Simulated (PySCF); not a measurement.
Gas-phase reaction: MoO3 + 3 Cl + H = MoO2Cl2 + HOCl

Computed with PySCF (xtb for GFN2) and rigid-rotor harmonic-oscillator thermochemistry at 1 bar. S°(298 K) at PBE0/def2-TZVP differs from the NASA 1993 table for MoO3 (+7 J/mol/K); whether the harmonic model or the table's entry is off was not settled. † marks an energy on the PBE0/def2-TZVP geometry and frequencies; other levels use their own. MP2 and CCSD(T) freeze the core. Open shells (unrestricted): Cl (multiplicity 2, electronic degeneracy 6), H (multiplicity 2); the rest are closed-shell singlets. GFN2 has no spin-polarisation term. Spin-orbit splitting is ignored; it lowers the true energy and changes the entropy of Cl. Mo: scalar-relativistic def2 core potential, no spin-orbit coupling. MP2 isn't extrapolated to the basis-set limit; its ΔH°(298 K) is -844.3 kJ in def2-SVP and -935.3 kJ in def2-TZVPP. CCSD(T) isn't extrapolated to the basis-set limit; its ΔH°(298 K) is -838.8 kJ in def2-SVP and -912.5 kJ in def2-TZVPP. The harmonic model lacks anharmonicity and excited electronic states, which grow with temperature; levels with a mode under 35 cm⁻¹ are left out. Strong static correlation: MoO3. Soft modes under 120 cm⁻¹ make the harmonic entropy rough for MoO2Cl2. Warning, large T1 diagnostic: MoO2Cl2, MoO3 (CCSD(T)/def2-SVP†).

ΔH° and ΔS° at 298 K: CCSD(T)/def2-SVP† -839 kJ, -329 J/K; GFN2-xTB -1135 kJ, -325 J/K; MP2/def2-SVP† -844 kJ, -329 J/K; MP2/def2-TZVPP† -935 kJ, -329 J/K; PBE/def2-TZVP† -955 kJ, -329 J/K; PBE0/def2-QZVP† -951 kJ, -329 J/K.

### Question
With the heat capacities included, give log10 K (1 bar) at 500, 1000, 1600, 1800, 2000 K from CCSD(T)/def2-SVP†, GFN2-xTB, MP2/def2-SVP†, MP2/def2-TZVPP†, PBE/def2-TZVP†, PBE0/def2-QZVP†.

### Answer
```json
[
 {"T (K)": "500", "CCSD(T)/def2-SVP†": "70.3", "GFN2-xTB": "101.4", "MP2/def2-SVP†": "70.9", "MP2/def2-TZVPP†": "80.4", "PBE/def2-TZVP†": "82.5", "PBE0/def2-QZVP†": "82.1"},
 {"T (K)": "1000", "CCSD(T)/def2-SVP†": "26.2", "GFN2-xTB": "41.9", "MP2/def2-SVP†": "26.5", "MP2/def2-TZVPP†": "31.3", "PBE/def2-TZVP†": "32.3", "PBE0/def2-QZVP†": "32.1"},
 {"T (K)": "1600", "CCSD(T)/def2-SVP†": "9.6", "GFN2-xTB": "19.4", "MP2/def2-SVP†": "9.7", "MP2/def2-TZVPP†": "12.7", "PBE/def2-TZVP†": "13.4", "PBE0/def2-QZVP†": "13.2"},
 {"T (K)": "1800", "CCSD(T)/def2-SVP†": "6.5", "GFN2-xTB": "15.2", "MP2/def2-SVP†": "6.6", "MP2/def2-TZVPP†": "9.3", "PBE/def2-TZVP†": "9.9", "PBE0/def2-QZVP†": "9.7"},
 {"T (K)": "2000", "CCSD(T)/def2-SVP†": "4.0", "GFN2-xTB": "11.9", "MP2/def2-SVP†": "4.1", "MP2/def2-TZVPP†": "6.5", "PBE/def2-TZVP†": "7.0", "PBE0/def2-QZVP†": "6.9"}
]
```
